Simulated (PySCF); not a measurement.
Gas-phase reaction: 3 SiO2 + 6 H3SiOH ⇌ 3 Si(OH)4 + 2 c-Si3H6

Computed with PySCF and rigid-rotor harmonic-oscillator thermochemistry at 1 bar. † marks an energy on the PBE0/def2-TZVP geometry and frequencies; other levels use their own. MP2 and CCSD(T) freeze the core. 6-31G* has spherical d functions here. All species are closed-shell singlets. B3LYP is the form with VWN-RPA correlation. H3SiOH, c-Si3H6: computed as isolated molecules; such fragments, hydroxides, amides, oligomers or adducts are transient or little studied in the gas. MP2 isn't extrapolated to the basis-set limit; its ΔH°(298 K) is -877.2 kJ in def2-SVP and -877.5 kJ in def2-TZVPP. CCSD(T) isn't extrapolated to the basis-set limit; its ΔH°(298 K) is -922.7 kJ in def2-SVP and -951.4 kJ in def2-TZVPP. The harmonic model lacks anharmonicity and excited electronic states, which grow with temperature; levels with a mode under 35 cm⁻¹ are left out. Internal rotation in H3SiOH, Si(OH)4 is treated as a harmonic vibration of one conformer, which makes the entropy rough. Warning, large T1 diagnostic: SiO2 (CCSD(T)/def2-TZVPP†).

```
level                ΔE electronic, kJ  ΔH°(298 K), kJ  ΔS°(298 K), J/K  ΔG°(1600 K), kJ
-------------------  -----------------  --------------  ---------------  ---------------
B3LYP/6-31G*                      -917            -872             -645               67
B3LYP/def2-TZVP†                  -883            -834             -637               91
BLYP/def2-TZVP†                   -731            -681             -637              243
CCSD(T)/def2-TZVPP†              -1001            -951             -637              -27
HF/def2-TZVP†                    -1029            -980             -637              -55
MP2/def2-SVP†                     -927            -877             -637               48
PBE/def2-TZVP†                    -959            -909             -637               15
PBE0/def2-QZVP†                  -1108           -1059             -637             -134
PBE0/def2-TZVP                   -1097           -1048             -637             -123
ωB97X-V/def2-TZVP†               -1045            -995             -637              -71
```
ΔH° is lowest at PBE0/def2-QZVP† and highest at BLYP/def2-TZVP†. No reference value is set beside these.
